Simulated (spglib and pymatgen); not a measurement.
The cell below is in an arbitrary setting: basis, origin, orientation and order of atoms are not standard.

```yaml
crystal:
  lattice:
    - [-7.98553, -8.26625, 4.03778]
    - [3.93036, 13.21032, 8.16829]
    - [-4.22194, 1.52049, 4.27386]
  atoms:
    - { symbol: Bi, position: [0.28358, 0.37357, 0.01298] }
    - { symbol: Bi, position: [0.78358, 0.37357, 0.01298] }
    - { symbol: Nd, position: [0.78358, 0.87357, 0.51298] }
    - { symbol: Nd, position: [0.28358, 0.87357, 0.51298] }
    - { symbol: O, position: [0.96353, 0.60643, 0.79411] }
    - { symbol: O, position: [0.20472, 0.03172, 0.97723] }
    - { symbol: O, position: [0.70472, 0.03172, 0.89015] }
    - { symbol: O, position: [0.60363, 0.14071, 0.23185] }
    - { symbol: O, position: [0.46353, 0.60643, 0.40623] }
    - { symbol: O, position: [0.86244, 0.71542, 0.13581] }
    - { symbol: O, position: [0.21360, 0.24391, 0.92859] }
    - { symbol: O, position: [0.71360, 0.24391, 0.49665] }
    - { symbol: O, position: [0.10363, 0.14071, 0.61973] }
    - { symbol: O, position: [0.36244, 0.71542, 0.04873] }
    - { symbol: O, position: [0.85356, 0.50323, 0.52931] }
    - { symbol: O, position: [0.35356, 0.50323, 0.09737] }
    - { symbol: Sr, position: [0.79540, 0.13645, 0.28568] }
    - { symbol: Sr, position: [0.27176, 0.61069, 0.83508] }
    - { symbol: Sr, position: [0.29540, 0.13645, 0.19088] }
    - { symbol: Sr, position: [0.77176, 0.61069, 0.74028] }
```

### Question
What is the symmetry of this crystal? Give space group, standard cell and sites.

### Answer
Monoclinic, point group 2/m, Pearson symbol mP20; the primitive cell holds 20 atoms. Sites, in one of the equivalent choices of origin:

Space group P2₁/c (No. 14); a = 6.022 Å, b = 6.197 Å, c = 10.488 Å, α = γ = 90.00°, β = 124.76°

```csv
atom,site,symmetry,x,y,z
Sr,4e,1,0.2371,0.5474,0.2511
Nd,2d,-1,0.5000,0.0000,0.5000
Bi,2a,-1,0.0000,0.0000,0.0000
O,4e,1,0.2329,0.3061,0.4471
O,4e,1,0.8703,0.2840,0.0597
O,4e,1,0.6582,0.4565,0.2630
```

The structure is the DFT-relaxed one (GGA, GGA+U or r2SCAN) of Materials Project entry mp-23093. By spglib and pymatgen, symprec 0.01 Å.
